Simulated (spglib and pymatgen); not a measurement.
Simulated powder pattern, Cu Kα1, λ = 1.54056 Å (kinematic, ideal powder, no thermal factors, no anomalous dispersion; the 14 strongest lines at most, above 1 %, up to 2θ = 90°):

| 2θ (°) | I/Imax (%) |
|---|---|
| 18.73 | 98 |
| 24.94 | 25 |
| 32.86 | 17 |
| 37.99 | 8.0 |
| 38.10 | 100 |
| 47.16 | 47 |
| 51.10 | 63 |
| 51.18 | 27 |
| 58.46 | 7.3 |
| 68.71 | 8.9 |
| 68.91 | 14 |
| 72.13 | 8.7 |
| 78.28 | 12 |
| 81.56 | 19 |

Problem. To which candidate does the pattern belong?
(A) Li2CeP2, P-3m1 (No. 164), a = b = 4.1542 Å, c = 6.6445 Å, α = β = 90.00°, γ = 120.00°
(B) Li(CuP)2, I4/mmm (No. 139), a = b = 3.8508 Å, c = 9.4652 Å, α = β = γ = 90.00°
(C) Sr(Li2P)2, R-3m, hexagonal axes (No. 166), a = b = 4.2738 Å, c = 23.5340 Å, α = β = 90.00°, γ = 120.00°
(D) LiFeP, P4/nmm, origin choice 1 (No. 129), a = b = 3.6669 Å, c = 5.8293 Å, α = β = γ = 90.00°

Solution. B, Li(CuP)2, I4/mmm (No. 139), a = b = 3.8508 Å, c = 9.4652 Å, α = β = γ = 90.00°

Other candidates: LiFeP, DFT-relaxed, Materials Project mp-20049; Li2CeP2, DFT-relaxed, Materials Project mp-9912; Sr(Li2P)2, DFT-relaxed, Materials Project mp-570097.

Coordinates from mp-7298 of the Materials Project (computed, not measured). Worked out with spglib and pymatgen to 0.01 Å.
